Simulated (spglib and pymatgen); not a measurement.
**Rb₂Ag₄S₃ in C2/m**

Space group C2/m (No. 12); a = 18.1118 Å, b = 4.2927 Å, c = 11.8577 Å, α = γ = 90.00°, β = 108.34°

| atom | site | symmetry | x | y | z |
|---|---|---|---|---|---|
| Rb | 4i | m | 0.3119 | 0.5000 | 0.1579 |
| Rb | 4i | m | 0.3306 | 0.0000 | 0.6585 |
| Ag | 4i | m | 0.0875 | 0.5000 | 0.0087 |
| Ag | 4i | m | 0.0126 | 0.0000 | 0.3733 |
| Ag | 4i | m | 0.0196 | 0.0000 | 0.1311 |
| Ag | 4i | m | 0.4165 | 0.0000 | 0.4168 |
| S | 4i | m | 0.4678 | 0.0000 | 0.2246 |
| S | 4i | m | 0.1379 | 0.0000 | 0.5412 |
| S | 4i | m | 0.1537 | 0.0000 | 0.1075 |

**Question.** Expand the sites to the full conventional cell.

**Answer.** 36 atoms, in fractional coordinates:

```csv
atom,x,y,z
Rb,0.1881,0.0000,0.8421
Rb,0.3119,0.5000,0.1579
Rb,0.6881,0.5000,0.8421
Rb,0.8119,0.0000,0.1579
Rb,0.1694,0.5000,0.3415
Rb,0.3306,0.0000,0.6585
Rb,0.6694,0.0000,0.3415
Rb,0.8306,0.5000,0.6585
Ag,0.0875,0.5000,0.0087
Ag,0.4125,0.0000,0.9913
Ag,0.5875,0.0000,0.0087
Ag,0.9125,0.5000,0.9913
Ag,0.0126,0.0000,0.3733
Ag,0.4874,0.5000,0.6267
Ag,0.5126,0.5000,0.3733
Ag,0.9874,0.0000,0.6267
Ag,0.0196,0.0000,0.1311
Ag,0.4804,0.5000,0.8689
Ag,0.5196,0.5000,0.1311
Ag,0.9804,0.0000,0.8689
Ag,0.0835,0.5000,0.5832
Ag,0.4165,0.0000,0.4168
Ag,0.5835,0.0000,0.5832
Ag,0.9165,0.5000,0.4168
S,0.0322,0.5000,0.7754
S,0.4678,0.0000,0.2246
S,0.5322,0.0000,0.7754
S,0.9678,0.5000,0.2246
S,0.1379,0.0000,0.5412
S,0.3621,0.5000,0.4588
S,0.6379,0.5000,0.5412
S,0.8621,0.0000,0.4588
S,0.1537,0.0000,0.1075
S,0.3463,0.5000,0.8925
S,0.6537,0.5000,0.1075
S,0.8463,0.0000,0.8925
```

Coordinates from mp-510240 of the Materials Project (computed, not measured). (spglib and pymatgen; tolerance 0.01 Å.)
